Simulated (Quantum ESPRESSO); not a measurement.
```yaml
crystal:
  lattice:
    - [7.42959, 0.00000, 0.00000]
    - [0.00000, 5.73673, 0.00000]
    - [0.00000, 0.00000, 10.01582]
  atoms:
    - { symbol: K, position: [0.50867, 0.75000, 0.20286] }
    - { symbol: K, position: [0.49133, 0.25000, 0.79714] }
    - { symbol: K, position: [0.99133, 0.25000, 0.70286] }
    - { symbol: K, position: [0.00867, 0.75000, 0.29714] }
    - { symbol: K, position: [0.17020, 0.25000, 0.08770] }
    - { symbol: K, position: [0.82980, 0.75000, 0.91230] }
    - { symbol: K, position: [0.32980, 0.75000, 0.58770] }
    - { symbol: K, position: [0.67020, 0.25000, 0.41230] }
    - { symbol: S, position: [0.73164, 0.25000, 0.08080] }
    - { symbol: S, position: [0.26836, 0.75000, 0.91920] }
    - { symbol: S, position: [0.76836, 0.75000, 0.58080] }
    - { symbol: S, position: [0.23164, 0.25000, 0.41920] }
    - { symbol: O, position: [0.20054, 0.96053, 0.84990] }
    - { symbol: O, position: [0.79946, 0.03947, 0.15010] }
    - { symbol: O, position: [0.29946, 0.03947, 0.34990] }
    - { symbol: O, position: [0.70054, 0.96053, 0.65010] }
    - { symbol: O, position: [0.70054, 0.53947, 0.65010] }
    - { symbol: O, position: [0.29946, 0.46053, 0.34990] }
    - { symbol: O, position: [0.79946, 0.46053, 0.15010] }
    - { symbol: O, position: [0.20054, 0.53947, 0.84990] }
    - { symbol: O, position: [0.80169, 0.25000, 0.94191] }
    - { symbol: O, position: [0.19831, 0.75000, 0.05809] }
    - { symbol: O, position: [0.69831, 0.75000, 0.44191] }
    - { symbol: O, position: [0.30169, 0.25000, 0.55809] }
    - { symbol: O, position: [0.96651, 0.75000, 0.58108] }
    - { symbol: O, position: [0.03349, 0.25000, 0.41892] }
    - { symbol: O, position: [0.53349, 0.25000, 0.08108] }
    - { symbol: O, position: [0.46651, 0.75000, 0.91892] }
```
The cell comes from the Materials Project (a computed structure). It is K2SO4 in Pnma; whether this form has been observed was not checked. Stability against distortions was not tested. Forces on the atoms reach 0.87 eV/Å at this level.

A lattice sum over point charges, one formal value an element (K +1, S +6, O -2), with no Sternheimer factor, costs far less than a self-consistent run. Taken along the main axis of each site's self-consistent tensor, it gives:

| site | V along that axis, point charges (a.u.) |
|---|---|
| K2 (atoms 5, 6, 7, 8) | 0.007 |
| S (atoms 9, 10, 11, 12) | -0.007 |
| O1 (atoms 13, 14, 15, 16, 17, 18, …) | 0.478 |
| O2 (atoms 21, 22, 23, 24) | 0.473 |
| O3 (atoms 25, 26, 27, 28) | 0.502 |

Task: How do the values of the PAW reconstruction of the field gradient on a scalar-relativistic PBE ground state (a modified build of Quantum ESPRESSO, JTH datasets) compare?

Result: 
| site | Vzz, PAW (a.u.) | PAW over point charges |
|---|---|---|
| K2 | 0.075 | 10 |
| S | -0.057 | 8.4 |
| O1 | 1.301 | 2.7 |
| O2 | 1.320 | 2.8 |
| O3 | 1.312 | 2.6 |
  Cores are frozen. Against all-electron runs on small test molecules, this scheme's |Vzz| missed by +10 % on K, −3 % on S, −2 to +6 % on O.
